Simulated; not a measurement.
Process, species as SMILES: CC(C)O [propan-2-ol] → O[C](C)C + H atom (the C-H bond breaks)

Property: bond dissociation energy (electronic), in kcal/mol. Terms: LANL2DZ all-electron up to Ne; non-relativistic; no spin-orbit coupling; 6-311+G** with 5d; open shells spin-unrestricted; valence correlation only; six Cartesian d functions in 6-31G* and its kin unless marked 5d. Basis-set limits of correlation are two-point, X^-3; Hartree-Fock from the larger set. [CCSD(T)-MP2]/basis is that difference in the basis named. Ab initio and DFT rows: single points at B3LYP-D3(BJ) geometries.

Coupled cluster is a level with limits of its own, used here on species with T1 under 0.025 (0.045 for open shells) and stable references: RI-MP2/CBS(cc-pVTZ,cc-pVQZ)+[CCSD(T)-MP2]/cc-pVDZ.

Value to compare with, RI-MP2/CBS(cc-pVTZ,cc-pVQZ)+[CCSD(T)-MP2]/cc-pVDZ: 102.5 kcal/mol.

| level | program | bond dissociation energy (electronic) (kcal/mol) | difference |
|---|---|---|---|
| HF/STO-3G | unnamed code | 99.5 | -3.0 |
| HF/3-21G | unnamed code | 78.9 | -23.6 |
| HF/LANL2DZ | unnamed code | 77.9 | -24.6 |
| HF/6-31G* | unnamed code | 77.5 | -25.0 |
| HF/6-311+G** | unnamed code | 77.0 | -25.5 |

0 of the 5 habitual levels lie above RI-MP2/CBS(cc-pVTZ,cc-pVQZ)+[CCSD(T)-MP2]/cc-pVDZ; their mean absolute difference is 20.3 kcal/mol, the median 24.6.

The sets are all those run for this method; runs whose electronic state is in doubt are left out.
